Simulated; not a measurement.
Method: PBE-D3(BJ)/def2-SVP. No frequencies were computed at this level.

Input for the program:
```yaml
crystal:
  periodic: [false, false, false]
  atoms:
    - { symbol: Ga, position_ang: [0.011978, 0.010932, 0.020153] }
    - { symbol: Si, position_ang: [-1.354533, -1.344145, 1.366696] }
    - { symbol: Si, position_ang: [-1.35483, 1.350709, -1.347469] }
    - { symbol: Si, position_ang: [1.335797, -1.317278, -1.316325] }
    - { symbol: Si, position_ang: [1.365305, 1.35328, 1.370285] }
    - { symbol: Si, position_ang: [-2.695303, -2.712209, 0.018122] }
    - { symbol: Si, position_ang: [-2.72071, 0.015323, -2.748505] }
    - { symbol: Si, position_ang: [-2.697026, -0.017565, 2.736241] }
    - { symbol: Si, position_ang: [-2.681341, 2.725751, 0.00055] }
    - { symbol: Si, position_ang: [0.003649, -2.71657, -2.729591] }
    - { symbol: Si, position_ang: [0.015952, -2.725875, 2.705605] }
    - { symbol: Si, position_ang: [-0.043279, 2.757323, -2.728119] }
    - { symbol: Si, position_ang: [-0.008608, 2.739647, 2.719675] }
    - { symbol: Si, position_ang: [2.714479, -2.719857, -0.003256] }
    - { symbol: Si, position_ang: [2.755026, -0.011854, -2.684629] }
    - { symbol: Si, position_ang: [2.723783, 0.012412, 2.740989] }
    - { symbol: Si, position_ang: [2.693514, 2.721256, -0.010501] }
    - { symbol: Si, position_ang: [-4.092137, -1.371111, -1.3618] }
    - { symbol: Si, position_ang: [-4.059269, 1.331353, 1.372792] }
    - { symbol: Si, position_ang: [-1.344358, -4.051778, -1.347167] }
    - { symbol: Si, position_ang: [-1.373271, -1.335108, -4.094449] }
    - { symbol: Si, position_ang: [-1.365842, 1.358608, 4.049718] }
    - { symbol: Si, position_ang: [-1.339537, 4.032457, 1.34266] }
    - { symbol: Si, position_ang: [1.350725, -4.068221, 1.383219] }
    - { symbol: Si, position_ang: [1.350236, -1.355573, 4.073886] }
    - { symbol: Si, position_ang: [1.348938, 1.316792, -4.080022] }
    - { symbol: Si, position_ang: [1.351535, 4.067433, -1.365519] }
    - { symbol: Si, position_ang: [4.094758, -1.359849, 1.353029] }
    - { symbol: Si, position_ang: [4.074326, 1.362474, -1.323422] }
    - { symbol: Si, position_ang: [-5.423183, 0.001532, -0.001612] }
    - { symbol: Si, position_ang: [-0.023682, -5.413178, 0.035628] }
    - { symbol: Si, position_ang: [-0.0268, 0.012907, -5.414515] }
    - { symbol: Si, position_ang: [0.000709, -0.015421, 5.433638] }
    - { symbol: Si, position_ang: [-0.001119, 5.39994, 0.035316] }
    - { symbol: Si, position_ang: [5.408528, -0.005281, 0.001972] }
    - { symbol: Si, position_ang: [-4.091715, -4.064002, 1.352897] }
    - { symbol: Si, position_ang: [-4.035231, -1.36063, 4.096365] }
    - { symbol: Si, position_ang: [-4.049777, 1.37275, -4.061699] }
    - { symbol: Si, position_ang: [-4.053688, 4.105016, -1.358369] }
    - { symbol: Si, position_ang: [-1.365922, -4.041391, 4.065333] }
    - { symbol: Si, position_ang: [-1.403284, 4.07209, -4.09063] }
    - { symbol: Si, position_ang: [1.331914, -4.075401, -4.065977] }
    - { symbol: Si, position_ang: [1.376858, 4.075323, 4.056058] }
    - { symbol: Si, position_ang: [4.058139, -4.06287, -1.364898] }
    - { symbol: Si, position_ang: [4.04906, -1.342468, -4.05046] }
    - { symbol: Si, position_ang: [4.074329, 1.362771, 4.101056] }
    - { symbol: Si, position_ang: [4.05523, 4.074324, 1.328722] }
    - { symbol: Si, position_ang: [-5.415265, -2.704462, 2.721836] }
    - { symbol: Si, position_ang: [-5.452759, 2.660383, -2.697949] }
    - { symbol: Si, position_ang: [-2.709041, -5.437776, 2.759313] }
    - { symbol: Si, position_ang: [-2.708258, -2.71827, 5.420095] }
    - { symbol: Si, position_ang: [-2.713814, 2.734896, -5.42762] }
    - { symbol: Si, position_ang: [-2.703054, 5.417886, -2.767616] }
    - { symbol: Si, position_ang: [2.708479, -5.42959, -2.705507] }
    - { symbol: Si, position_ang: [2.723068, -2.719325, -5.414738] }
    - { symbol: Si, position_ang: [2.711456, 2.738903, 5.445115] }
    - { symbol: Si, position_ang: [2.720926, 5.467144, 2.707431] }
    - { symbol: Si, position_ang: [5.426857, -2.731313, -2.699435] }
    - { symbol: Si, position_ang: [5.419611, 2.707334, 2.690356] }
    - { symbol: H, position_ang: [-4.943621, -2.182088, -2.201522] }
    - { symbol: H, position_ang: [-4.903797, 2.204052, 2.208514] }
    - { symbol: H, position_ang: [-2.180653, -4.953938, -2.170052] }
    - { symbol: H, position_ang: [-2.21409, -2.214326, -4.944771] }
    - { symbol: H, position_ang: [-2.173769, 2.194373, 4.942964] }
    - { symbol: H, position_ang: [-2.209739, 4.911272, 2.185657] }
    - { symbol: H, position_ang: [2.197353, -4.907105, 2.207887] }
    - { symbol: H, position_ang: [2.232092, -2.200436, 4.919899] }
    - { symbol: H, position_ang: [2.221886, 2.212963, -4.893253] }
    - { symbol: H, position_ang: [2.189125, 4.925174, -2.20868] }
    - { symbol: H, position_ang: [4.866379, -2.199496, 2.233816] }
    - { symbol: H, position_ang: [4.879549, 2.209474, -2.22511] }
    - { symbol: H, position_ang: [-6.269379, 0.828555, -0.82738] }
    - { symbol: H, position_ang: [-6.292185, -0.841763, 0.810548] }
    - { symbol: H, position_ang: [0.831552, -6.268765, -0.865131] }
    - { symbol: H, position_ang: [-0.840622, -6.309993, 0.836454] }
    - { symbol: H, position_ang: [0.845005, -0.801936, -6.272047] }
    - { symbol: H, position_ang: [-0.849675, 0.857543, -6.285395] }
    - { symbol: H, position_ang: [0.859869, 0.830893, 6.309444] }
    - { symbol: H, position_ang: [-0.854352, -0.854969, 6.306502] }
    - { symbol: H, position_ang: [0.799615, 6.255665, 0.837368] }
    - { symbol: H, position_ang: [-0.790897, 6.238111, -0.825411] }
    - { symbol: H, position_ang: [6.284312, 0.845424, 0.839842] }
    - { symbol: H, position_ang: [6.323157, -0.84072, -0.828865] }
    - { symbol: H, position_ang: [-4.903309, -4.879824, 0.529233] }
    - { symbol: H, position_ang: [-4.931375, -0.539445, 4.902063] }
    - { symbol: H, position_ang: [-4.935259, 0.491689, -4.92973] }
    - { symbol: H, position_ang: [-4.890504, 4.922458, -0.532325] }
    - { symbol: H, position_ang: [-0.517743, -4.906627, 4.931864] }
    - { symbol: H, position_ang: [-0.530089, 4.90357, -4.936683] }
    - { symbol: H, position_ang: [0.52116, -4.925186, -4.926597] }
    - { symbol: H, position_ang: [0.52902, 4.932056, 4.928861] }
    - { symbol: H, position_ang: [4.921988, -4.922888, -0.508297] }
    - { symbol: H, position_ang: [4.931366, -0.515261, -4.926251] }
    - { symbol: H, position_ang: [4.908317, 0.515844, 4.885143] }
    - { symbol: H, position_ang: [4.922693, 4.899075, 0.508689] }
    - { symbol: H, position_ang: [-6.255669, -1.893014, 1.876643] }
    - { symbol: H, position_ang: [-6.259023, -3.572847, 3.553045] }
    - { symbol: H, position_ang: [-6.255588, 3.597116, -3.567876] }
    - { symbol: H, position_ang: [-6.288132, 1.884763, -1.888833] }
    - { symbol: H, position_ang: [-1.891283, -6.261273, 1.895635] }
    - { symbol: H, position_ang: [-3.549282, -6.267974, 3.545812] }
    - { symbol: H, position_ang: [-1.882131, -1.872225, 6.2882] }
    - { symbol: H, position_ang: [-3.580626, -3.542197, 6.282496] }
    - { symbol: H, position_ang: [-1.86064, 1.849903, -6.285469] }
    - { symbol: H, position_ang: [-3.573397, 3.593924, -6.300755] }
    - { symbol: H, position_ang: [-1.872372, 6.25824, -1.86936] }
    - { symbol: H, position_ang: [-3.586432, 6.293946, -3.565092] }
    - { symbol: H, position_ang: [3.570067, -6.267947, -3.549233] }
    - { symbol: H, position_ang: [1.870868, -6.305898, -1.869291] }
    - { symbol: H, position_ang: [3.548747, -3.569389, -6.270985] }
    - { symbol: H, position_ang: [1.876269, -1.884844, -6.297821] }
    - { symbol: H, position_ang: [3.574039, 3.584402, 6.343026] }
    - { symbol: H, position_ang: [1.896855, 1.88422, 6.297662] }
    - { symbol: H, position_ang: [3.601273, 6.239986, 3.562775] }
    - { symbol: H, position_ang: [1.869917, 6.262166, 1.880761] }
    - { symbol: H, position_ang: [6.252212, -1.831473, -1.852164] }
    - { symbol: H, position_ang: [6.269701, -3.567938, -3.562551] }
    - { symbol: H, position_ang: [6.276154, 3.5658, 3.558089] }
    - { symbol: H, position_ang: [6.274765, 1.880018, 1.86764] }
basis:
  gaussian: { orbitals: def2-svp }
hamiltonian:
  xc: pbe
  dispersion: d3bj
relax:
  max_steps: 150
  f_tol: 0.02
scf:
  lower_state_search: light
magnetization:
  spin_polarized: true
  initial_magnetization: 1
```

Output:

```
[...]
relax step  10: F+E_penalty+E_count = -509901.04149711 eV  Δ(F+E_penalty+E_count) = -4.811e-4 eV  max|allowed force component| = 8.625e-2 eV/Å  Δτ_max = 0.0573 Å  (61 SCF iters, accepted)
these checks for a lower state are left out or cut short: starts, cluster_reference, orbital_swaps, neighbouring_geometries, increment
15203 factors; their error is unknown
1.08 GiB of the device are held for the grids
75.69 GiB of device memory are held for the factors and their scratch space
mean field -509889.17231421 eV, -18738.0814672531 hartree, gradient 6.0e-6 eV, S^2 0.751685; 0 other end points of the search recorded, 0 dependent functions left out
reference -509889.17245331 eV, -18738.0814723648 hartree; 452, 451 occupied and 924, 925 virtual orbitals, 15203 factors
relax step  11: F+E_penalty+E_count = -509901.04397037 eV  Δ(F+E_penalty+E_count) = -2.473e-3 eV  max|allowed force component| = 1.847e-2 eV/Å  Δτ_max = 0.0277 Å  (61 SCF iters, accepted)
15203 factors; their error is unknown
1.08 GiB of the device are held for the grids
75.69 GiB of device memory are held for the factors and their scratch space
mean field evaluation 288: about -509890.9458 eV, gradient 4.1e-1 eV
mean field evaluation 320: about -509889.1590 eV, gradient 1.0e0 eV
mean field -509889.17231422 eV, -18738.0814672532 hartree, gradient 6.0e-6 eV, S^2 0.751685; 9 other end points of the search recorded, 0 dependent functions left out
reference -509889.17245331 eV, -18738.0814723648 hartree; 452, 451 occupied and 924, 925 virtual orbitals, 15203 factors
Total energy: -509901.04410947 eV, -18738.5177476817 hartree
Atom 0 at     0.097362     0.018755    -0.017665 Å, force    -0.001577    -0.007844     0.017626 eV/Å
Atom 1 at    -1.490887    -1.336529     1.353972 Å, force     0.001658    -0.001745    -0.005825 eV/Å
Atom 2 at    -1.510390     1.323319    -1.330948 Å, force    -0.002854     0.016302    -0.011091 eV/Å
Atom 3 at     1.402886    -1.418712    -1.403012 Å, force     0.001926    -0.009651    -0.017335 eV/Å
Atom 4 at     1.400209     1.393695     1.434940 Å, force     0.000718     0.018471    -0.002359 eV/Å
Atom 5 at    -2.771965    -2.727840    -0.026740 Å, force     0.000327    -0.002206     0.004182 eV/Å
Atom 6 at    -2.798808    -0.018965    -2.753449 Å, force     0.004671    -0.008121     0.006713 eV/Å
Atom 7 at    -2.778195     0.036531     2.745207 Å, force    -0.000398    -0.004512     0.001938 eV/Å
Atom 8 at    -2.791560     2.746175     0.019044 Å, force     0.005675    -0.005348     0.011259 eV/Å
Atom 9 at     0.030352    -2.755495    -2.759813 Å, force     0.001430    -0.002840     0.000757 eV/Å
Atom 10 at    -0.012136    -2.639663     2.652446 Å, force    -0.002120     0.000556    -0.000459 eV/Å
Atom 11 at    -0.042157     2.638233    -2.645380 Å, force     0.003258    -0.004082     0.003682 eV/Å
Atom 12 at     0.030282     2.758365     2.766349 Å, force     0.002023    -0.001127    -0.000209 eV/Å
Atom 13 at     2.781295    -2.747116    -0.039789 Å, force     0.001510    -0.001343     0.005857 eV/Å
Atom 14 at     2.772635    -0.050585    -2.742847 Å, force    -0.000955    -0.003103     0.004325 eV/Å
Atom 15 at     2.788767     0.040655     2.761507 Å, force    -0.000132    -0.002353     0.000511 eV/Å
Atom 16 at     2.763245     2.728858     0.053372 Å, force     0.002986    -0.001395     0.002400 eV/Å
Atom 17 at    -4.154349    -1.370192    -1.372757 Å, force    -0.003987    -0.002427     0.001641 eV/Å
Atom 18 at    -4.153932     1.378121     1.376044 Å, force    -0.004377     0.000132    -0.001814 eV/Å
Atom 19 at    -1.360640    -4.068801    -1.372321 Å, force    -0.002911    -0.000426     0.001070 eV/Å
Atom 20 at    -1.372119    -1.374317    -4.071938 Å, force     0.001279     0.000271    -0.000275 eV/Å
Atom 21 at    -1.362587     1.378291     4.085406 Å, force    -0.000173    -0.000325     0.001058 eV/Å
Atom 22 at    -1.368419     4.065321     1.377050 Å, force    -0.000027    -0.000031    -0.001454 eV/Å
Atom 23 at     1.352157    -4.037902     1.326087 Å, force     0.001867     0.001237     0.002361 eV/Å
Atom 24 at     1.356361    -1.320564     4.053264 Å, force     0.000194    -0.003382    -0.001281 eV/Å
Atom 25 at     1.338432     1.313435    -4.030367 Å, force    -0.000055     0.002092    -0.000940 eV/Å
Atom 26 at     1.335609     4.019303    -1.314463 Å, force     0.003574     0.002573    -0.000569 eV/Å
Atom 27 at     4.089714    -1.353549     1.357699 Å, force    -0.001497     0.000827    -0.002648 eV/Å
Atom 28 at     4.077438     1.340702    -1.342346 Å, force    -0.000491     0.002693     0.003633 eV/Å
Atom 29 at    -5.487416     0.005389     0.000404 Å, force     0.002293     0.001546    -0.001336 eV/Å
Atom 30 at     0.000701    -5.421792    -0.012253 Å, force    -0.000906    -0.000971    -0.001536 eV/Å
Atom 31 at    -0.005055    -0.020969    -5.425844 Å, force    -0.002190     0.001131     0.002176 eV/Å
Atom 32 at     0.002354     0.017746     5.435465 Å, force    -0.001868     0.000610    -0.000206 eV/Å
Atom 33 at    -0.003325     5.417446     0.020846 Å, force    -0.002154     0.000948    -0.001359 eV/Å
Atom 34 at     5.461242    -0.001565     0.006385 Å, force    -0.001432     0.000245    -0.001286 eV/Å
Atom 35 at    -4.122064    -4.090057     1.364622 Å, force    -0.003695    -0.002340    -0.003622 eV/Å
Atom 36 at    -4.129389    -1.358901     4.101890 Å, force    -0.002746     0.005346     0.001410 eV/Å
Atom 37 at    -4.153121     1.369454    -4.108290 Å, force    -0.002611     0.006121    -0.001024 eV/Å
Atom 38 at    -4.143550     4.109088    -1.363326 Å, force    -0.004533     0.002880    -0.009379 eV/Å
Atom 39 at    -1.366736    -4.023316     4.037241 Å, force     0.008959    -0.000820     0.000875 eV/Å
Atom 40 at    -1.381360     4.027813    -4.034029 Å, force    -0.000975     0.001713    -0.001282 eV/Å
Atom 41 at     1.387707    -4.125765    -4.126348 Å, force    -0.004562    -0.000750     0.000077 eV/Å
Atom 42 at     1.389921     4.129144     4.130237 Å, force    -0.003895    -0.001122    -0.000114 eV/Å
Atom 43 at     4.142791    -4.126916    -1.389475 Å, force     0.001935    -0.001263    -0.002440 eV/Å
Atom 44 at     4.139411    -1.398887    -4.120807 Å, force     0.002077     0.003537    -0.000387 eV/Å
Atom 45 at     4.149773     1.398338     4.134610 Å, force     0.000880    -0.002192    -0.000235 eV/Å
Atom 46 at     4.132255     4.113860     1.392772 Å, force     0.003364     0.001554    -0.002656 eV/Å
Atom 47 at    -5.471292    -2.880910     2.885780 Å, force     0.001882    -0.000249    -0.000320 eV/Å
Atom 48 at    -5.486931     2.899355    -2.890761 Å, force    -0.002651    -0.001221     0.000539 eV/Å
Atom 49 at    -2.877192    -5.419443     2.870771 Å, force    -0.001797    -0.000390    -0.001370 eV/Å
Atom 50 at    -2.881806    -2.861526     5.432748 Å, force    -0.000174     0.001733    -0.002147 eV/Å
Atom 51 at    -2.895784     2.869495    -5.433704 Å, force     0.000350    -0.001326    -0.000129 eV/Å
Atom 52 at    -2.889497     5.429891    -2.870444 Å, force     0.000701     0.001780     0.001905 eV/Å
Atom 53 at     2.913718    -5.465379    -2.907585 Å, force     0.001357    -0.000983    -0.000171 eV/Å
Atom 54 at     2.916386    -2.913465    -5.467877 Å, force     0.001488    -0.000536     0.001982 eV/Å
Atom 55 at     2.917363     2.914732     5.471897 Å, force     0.001148     0.000339     0.000315 eV/Å
Atom 56 at     2.915904     5.465429     2.908930 Å, force     0.000808     0.000548    -0.000490 eV/Å
Atom 57 at     5.492930    -2.913922    -2.907566 Å, force    -0.000833    -0.001910    -0.000574 eV/Å
Atom 58 at     5.493382     2.914952     2.912486 Å, force    -0.001755     0.002091     0.001930 eV/Å
Atom 59 at    -5.039228    -2.253940    -2.222431 Å, force     0.000601     0.003749    -0.001836 eV/Å
Atom 60 at    -5.038776     2.238116     2.249731 Å, force     0.000988     0.000629    -0.001727 eV/Å
Atom 61 at    -2.248606    -4.935049    -2.237937 Å, force     0.000359     0.000766     0.001648 eV/Å
Atom 62 at    -2.243817    -2.257966    -4.936467 Å, force    -0.002725     0.003263    -0.000418 eV/Å
Atom 63 at    -2.244458     2.247009     4.954704 Å, force     0.000324    -0.001592    -0.001662 eV/Å
Atom 64 at    -2.245729     4.929769     2.255308 Å, force    -0.001055     0.001234    -0.002878 eV/Å
Atom 65 at     2.177551    -4.878305     2.275589 Å, force    -0.001888     0.002577    -0.005091 eV/Å
Atom 66 at     2.174988    -2.274909     4.894623 Å, force    -0.000524     0.006043    -0.001353 eV/Å
Atom 67 at     2.168744     2.263522    -4.865040 Å, force     0.000328    -0.001811     0.000214 eV/Å
Atom 68 at     2.174425     4.852497    -2.258654 Å, force    -0.002355    -0.002156     0.001878 eV/Å
Atom 69 at     4.945733    -2.239920     2.235304 Å, force    -0.000279     0.000855     0.000554 eV/Å
Atom 70 at     4.927491     2.232566    -2.220173 Å, force     0.000387    -0.000613    -0.002010 eV/Å
Atom 71 at    -6.369966     0.868033    -0.858932 Å, force    -0.001542    -0.000762    -0.000123 eV/Å
Atom 72 at    -6.398453    -0.841943     0.844856 Å, force     0.000301    -0.000044     0.000618 eV/Å
Atom 73 at     0.864996    -6.293663    -0.880494 Å, force    -0.000255     0.000171    -0.000270 eV/Å
Atom 74 at    -0.831065    -6.337118     0.841970 Å, force     0.001129    -0.000250     0.001562 eV/Å
Atom 75 at     0.857455    -0.890913    -6.297843 Å, force    -0.000170     0.000378     0.000616 eV/Å
Atom 76 at    -0.832398     0.839779    -6.339442 Å, force     0.001274    -0.000195    -0.000022 eV/Å
Atom 77 at     0.863331     0.887429     6.309260 Å, force     0.000399     0.000442    -0.000847 eV/Å
Atom 78 at    -0.827145    -0.840013     6.349653 Å, force     0.000261    -0.001445     0.000136 eV/Å
Atom 79 at     0.864385     6.288999     0.885928 Å, force    -0.001474    -0.000117     0.000393 eV/Å
Atom 80 at    -0.833515     6.331179    -0.836824 Å, force     0.001006     0.001041    -0.000289 eV/Å
Atom 81 at     6.348878     0.861182     0.860270 Å, force     0.001212    -0.000615     0.000696 eV/Å
Atom 82 at     6.357242    -0.855688    -0.847391 Å, force     0.001255    -0.000229    -0.001245 eV/Å
Atom 83 at    -4.994532    -4.967586     0.495982 Å, force    -0.002417    -0.001770     0.001322 eV/Å
Atom 84 at    -5.006929    -0.493592     4.977716 Å, force    -0.000890    -0.001858     0.001574 eV/Å
Atom 85 at    -5.039664     0.518253    -4.988734 Å, force     0.002565    -0.002972     0.000762 eV/Å
Atom 86 at    -5.022745     4.993161    -0.508250 Å, force     0.001600    -0.001295     0.002439 eV/Å
Atom 87 at    -0.432673    -4.865171     4.878555 Å, force    -0.005917    -0.000039     0.001224 eV/Å
Atom 88 at    -0.450452     4.870877    -4.877747 Å, force    -0.001103    -0.002046     0.001154 eV/Å
Atom 89 at     0.538682    -5.013706    -5.008101 Å, force     0.002268     0.000317    -0.001641 eV/Å
Atom 90 at     0.541751     5.014931     5.014911 Å, force     0.002381     0.000834     0.001113 eV/Å
Atom 91 at     5.017289    -5.014966    -0.533359 Å, force     0.000326    -0.000940     0.000088 eV/Å
Atom 92 at     5.015022    -0.536405    -5.001767 Å, force    -0.000509    -0.000774    -0.001827 eV/Å
Atom 93 at     5.028377     0.546748     5.023035 Å, force    -0.000971     0.000481     0.000601 eV/Å
Atom 94 at     5.001830     4.992867     0.522128 Å, force     0.000997     0.002263     0.002241 eV/Å
Atom 95 at    -6.682765    -2.252688     2.257476 Å, force    -0.000485    -0.000276    -0.000470 eV/Å
Atom 96 at    -5.960727    -3.893818     3.894884 Å, force    -0.000488     0.000775     0.000329 eV/Å
Atom 97 at    -5.972544     3.913320    -3.901021 Å, force     0.001483    -0.000544    -0.000430 eV/Å
Atom 98 at    -6.703778     2.276180    -2.266324 Å, force     0.002493     0.000693    -0.000625 eV/Å
Atom 99 at    -2.240684    -6.625858     2.242230 Å, force    -0.000610     0.000518    -0.000431 eV/Å
Atom 100 at    -3.863732    -5.913082     3.903402 Å, force     0.001264    -0.000488     0.001093 eV/Å
Atom 101 at    -2.249528    -2.230347     6.640003 Å, force     0.000064     0.000006    -0.000676 eV/Å
Atom 102 at    -3.864820    -3.898199     5.924897 Å, force     0.000340    -0.000675     0.000612 eV/Å
Atom 103 at    -2.256126     2.231863    -6.634191 Å, force    -0.001460     0.001046     0.001794 eV/Å
Atom 104 at    -3.871413     3.907539    -5.938018 Å, force     0.000310    -0.000501     0.001356 eV/Å
Atom 105 at    -2.244012     6.630251    -2.238497 Å, force    -0.001992    -0.001601    -0.000573 eV/Å
Atom 106 at    -3.869318     5.934929    -3.904175 Å, force     0.000407    -0.002318    -0.000388 eV/Å
Atom 107 at     3.916626    -5.971810    -3.918930 Å, force    -0.000024     0.000132    -0.000662 eV/Å
Atom 108 at     2.281516    -6.671091    -2.269505 Å, force     0.001688     0.001804    -0.000506 eV/Å
Atom 109 at     3.918800    -3.926732    -5.971332 Å, force    -0.000783     0.000671    -0.000622 eV/Å
Atom 110 at     2.288168    -2.272712    -6.674017 Å, force     0.000749    -0.000168     0.000676 eV/Å
Atom 111 at     3.917547     3.928561     5.978603 Å, force     0.000018     0.000081     0.000255 eV/Å
Atom 112 at     2.285962     2.274787     6.677014 Å, force     0.001450     0.000548    -0.001590 eV/Å
Atom 113 at     3.923487     5.970243     3.916385 Å, force    -0.001365     0.000184     0.000616 eV/Å
Atom 114 at     2.285380     6.671125     2.269565 Å, force     0.001883    -0.000936     0.000419 eV/Å
Atom 115 at     6.691007    -2.270036    -2.267608 Å, force    -0.001039    -0.000518     0.000457 eV/Å
Atom 116 at     6.005606    -3.919957    -3.912250 Å, force    -0.000038     0.000155    -0.000588 eV/Å
Atom 117 at     6.000804     3.928438     3.912377 Å, force     0.000826    -0.001081     0.000816 eV/Å
Atom 118 at     6.694809     2.275648     2.274317 Å, force    -0.000589     0.000029    -0.000354 eV/Å
Dipole moment:    -0.296498    -0.050579     0.053998 e Å
```
